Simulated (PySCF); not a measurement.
A structure optimised at PBE0-D3(BJ)/def2-SVP, used in a PySCF frequency run:

```xyz
11

O     -0.9002     1.5792     1.0256
Sn     0.0000     0.0000     0.2289
O      1.8178    -0.0100     1.0256
O     -0.9176    -1.5692     1.0256
Si     0.0000     0.0000    -2.3294
H     -1.5780     1.2896     1.6494
H      1.9059     0.7218     1.6494
H     -0.3278    -2.0114     1.6494
H     -1.4047    -0.1665    -2.7990
H      0.5581     1.2997    -2.7990
H      0.8465    -1.1332    -2.7990
```
Charge 0, spin multiplicity 1.

Task: Write its SMILES, formula and point group.

Result: [OH][Sn]([OH])([OH])[SiH3], H6O3SiSn, C3

Task: What are its rotational constants (standard atomic weights)?

Result: 2.8519, 1.5345, 1.5345 GHz
